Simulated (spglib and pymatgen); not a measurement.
An unreduced description of a crystal follows.

```
CELL_PARAMETERS angstrom
      3.11632    -0.98405    16.18356
     -4.72395    -3.29488     3.52823
     -1.68372    -4.95071     1.94709
ATOMIC_POSITIONS crystal
  Cl 0.06220 0.34238 0.35987
  Cl 0.56220 0.34238 0.89281
  Cl 0.90990 0.49468 0.89281
  Cl 0.40990 0.49468 0.35987
  Ga 0.67577 0.22881 0.65852
  Ga 0.79633 0.60825 0.65852
  Ga 0.29633 0.60825 0.59416
  Ga 0.17577 0.22881 0.59416
  Se 0.15864 0.74594 0.36546
  Se 0.31346 0.09112 0.36546
  Se 0.65864 0.74594 0.88722
  Se 0.81346 0.09112 0.88722
```

### Question
Find the space group, the conventional cell and the occupied Wyckoff positions.

### Answer
Orthorhombic, point group mmm, Pearson symbol oP12; the primitive cell holds 12 atoms. Sites, in one of the equivalent choices of origin:

Space group Pnnm (No. 58); a = 5.580 Å, b = 15.065 Å, c = 3.806 Å, α = 90.00°, β = 90.00°, γ = 90.00°

| atom | site | symmetry | x | y | z |
|---|---|---|---|---|---|
| Ga | 4g | ..m | 0.0322 | 0.3103 | 0.0000 |
| Se | 4g | ..m | 0.2609 | 0.1726 | 0.0000 |
| Cl | 4g | ..m | 0.2665 | 0.4238 | 0.0000 |

Coordinates from mp-1120728 of the Materials Project (computed, not measured). Worked out with spglib and pymatgen to 0.01 Å.
